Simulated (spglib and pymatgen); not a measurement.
Given:

```xyz
10
Lattice="4.3438 0.0000 0.0000 0.0000 4.3438 0.0000 0.0000 0.0000 10.8586" Properties=species:S:1:pos:R:3 pbc="T T T"
La     0.0000     0.0000    10.8282
La     2.1719     2.1719     5.3196
Al     2.1719     0.0000     2.6495
Al     0.0000     2.1719     2.6495
Al     0.0000     2.1719     8.1994
Al     2.1719     0.0000     8.1994
Al     0.0000     0.0000     4.2913
Al     2.1719     2.1719     9.8510
Cu     2.1719     2.1719     1.4192
Au     0.0000     0.0000     6.8171
```

Q: Determine the space group and list the independent atoms.

A: Tetragonal, point group 4mm, Pearson symbol tP10; the primitive cell holds 10 atoms. Sites, in one of the equivalent choices of origin:

Space group P4mm (No. 99); a = b = 4.3438 Å, c = 10.8586 Å, α = β = γ = 90.00°

| atom | site | symmetry | x | y | z |
|---|---|---|---|---|---|
| La | 1a | 4mm | 0.0000 | 0.0000 | 0.9972 |
| La | 1b | 4mm | 0.5000 | 0.5000 | 0.4899 |
| Al | 2c | 2mm. | 0.0000 | 0.5000 | 0.2440 |
| Al | 2c | 2mm. | 0.0000 | 0.5000 | 0.7551 |
| Al | 1a | 4mm | 0.0000 | 0.0000 | 0.3952 |
| Al | 1b | 4mm | 0.5000 | 0.5000 | 0.9072 |
| Cu | 1b | 4mm | 0.5000 | 0.5000 | 0.1307 |
| Au | 1a | 4mm | 0.0000 | 0.0000 | 0.6278 |

The structure is the DFT-relaxed one (GGA, GGA+U or r2SCAN) of Materials Project entry mp-1225915. Worked out with spglib and pymatgen to 0.01 Å.
